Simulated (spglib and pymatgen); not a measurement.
Space group P-62m (No. 189); a = b = 7.414 Å, c = 4.625 Å, α = β = 90.00°, γ = 120.00°

```tsv
atom	site	symmetry	x	y	z
Tm	3f	m2m	0.0000	0.5638	0.0000
Mg	3g	m2m	0.7583	0.7583	0.5000
In	2d	-6..	0.3333	0.6667	0.5000
In	1a	-62m	0.0000	0.0000	0.0000
```

Decompose the zone-centre vibrations into irreducible representations and say which are IR or Raman active.

Point group -6m2, 9 atoms in the primitive cell, 27 modes. Γ = 2A1' + 2A2' + 7E' + A1'' + 4A2'' + 2E''. Acoustic: E' + A2''. IR active: 6E' + 3A2''. Raman active: 2A1' + 6E' + 2E''. Silent: 2A2' + A1''. (Labels as in phonopy's character tables, standard setting.)

Structure: Materials Project mp-20979, relaxed with DFT. By spglib and pymatgen, symprec 0.01 Å.
